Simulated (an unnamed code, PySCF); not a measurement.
Si(F)2(Br)(Me) (CH₃BrF₂Si), SMILES Br[Si](F)(F)C. Atoms are numbered in the order given.

```xyz
8

C     -2.2465     0.0918     0.4138
Si    -0.4551     0.5005     0.4486
F      0.1160     0.4591     1.9534
F     -0.1951     1.9961    -0.0883
Br     0.7470    -0.8767    -0.7713
H     -2.4154    -0.9229     0.8030
H     -2.6303     0.1392    -0.6158
H     -2.8094     0.8062     1.0338
```
Charge 0, spin multiplicity 1.

Coordinates come from a PBE0-D3(BJ)/def2-SVP optimisation.

Two levels are set side by side: PBE-D3(BJ)/def2-SVP (unnamed code) and PBE0-D3(BJ)/def2-SVP (unnamed code). Each level has its own optimised geometry; the coordinates shown are those of the second. Frequencies come from the Hessian of PySCF at each geometry. Differences are taken from unrounded values.

```tsv
quantity	PBE0-D3(BJ)	PBE-D3(BJ)	PBE-D3(BJ) minus PBE0-D3(BJ)
mean bond length (Å)	1.508	1.521	0.013
bond C1–Si2 (Å)	1.838	1.851	0.013
bond Si2–F3 (Å)	1.610	1.626	0.016
bond Si2–F4 (Å)	1.610	1.626	0.016
bond Si2–Br5 (Å)	2.198	2.216	0.019
bond C1–H6 (Å)	1.100	1.108	0.008
bond C1–H7 (Å)	1.100	1.108	0.008
bond C1–H8 (Å)	1.101	1.109	0.008
highest harmonic wavenumber (cm⁻¹)	3186	3099	-87
mean harmonic wavenumber (cm⁻¹)	1084	1050	-34
zero-point energy (kcal/mol)	27.89	27.03	-0.86
```

GGA bonds tend to be longer and softer than those of functionals with exact exchange. Differences between two approximate levels are no errors against the true value.
